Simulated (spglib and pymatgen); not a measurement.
Pr$_{2}$Se$_{2}$O: monoclinic, a = 8.9198 Å, b = 7.3878 Å, c = 7.3959 Å, α = 90.00°, β = 99.82°, γ = 90.00°.

Q: Give the spacings of the planes (113) and (213) and the angle between them.

A: d(113) = 2.148 Å, d(213) = 1.919 Å, angle between normals 11.6°; both lie in the zone [0 3 -1].

Q: Compute d for (-1 2 0) and (1 3 -1) and their interplanar angle.

A: d(-1 2 0) = 3.405 Å, d(1 3 -1) = 2.286 Å, angle between normals 39.1°; both lie in the zone [-2 -1 -5].

Q: Compute d for (-1 3 0) and (3 -2 1) and their interplanar angle.

A: d(-1 3 0) = 2.371 Å, d(3 -2 1) = 2.110 Å, angle between normals 139.3°; both lie in the zone [3 1 -7].

The structure is the DFT-relaxed one (GGA, GGA+U or r2SCAN) of Materials Project entry mp-10925. Worked out with spglib and pymatgen to 0.01 Å.
